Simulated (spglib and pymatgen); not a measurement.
Simulated powder pattern, Cu Kα1, λ = 1.54056 Å (kinematic, ideal powder, no thermal factors, no anomalous dispersion; the 14 strongest lines at most, above 1 %, up to 2θ = 90°):

```tsv
2θ (°)	I/Imax (%)
10.45	63
10.83	61
12.01	27
12.84	25
30.13	100
30.79	92
31.03	91
42.75	33
43.18	33
44.04	34
44.25	30
44.29	33
44.83	34
55.02	17
```

Question: To which candidate does the pattern belong?
(A) Tb6RuBr10, P-1 (No. 2), a = 7.3604 Å, b = 9.1178 Å, c = 9.1460 Å, α = 108.27°, β = 96.94°, γ = 106.03°
(B) Tb6IrBr10, P-1 (No. 2), a = 7.3488 Å, b = 9.1045 Å, c = 9.2536 Å, α = 108.53°, β = 97.18°, γ = 105.76°
(C) Tb7RuI12, R-3, hexagonal axes (No. 148), a = b = 15.6972 Å, c = 10.8767 Å, α = β = 90.00°, γ = 120.00°
(D) Tb(P3Ru)4, Im-3 (No. 204), a = b = c = 8.0823 Å, α = β = γ = 90.00°

Answer: A, Tb6RuBr10, P-1 (No. 2), a = 7.3604 Å, b = 9.1178 Å, c = 9.1460 Å, α = 108.27°, β = 96.94°, γ = 106.03°

Other candidates: Tb(P3Ru)4, DFT-relaxed, Materials Project mp-13245; Tb7RuI12, DFT-relaxed, Materials Project mp-1188900; Tb6IrBr10, DFT-relaxed, Materials Project mp-1189524.

Structure: Materials Project mp-1188684, relaxed with DFT. Analysis: spglib and pymatgen, 0.01 Å.
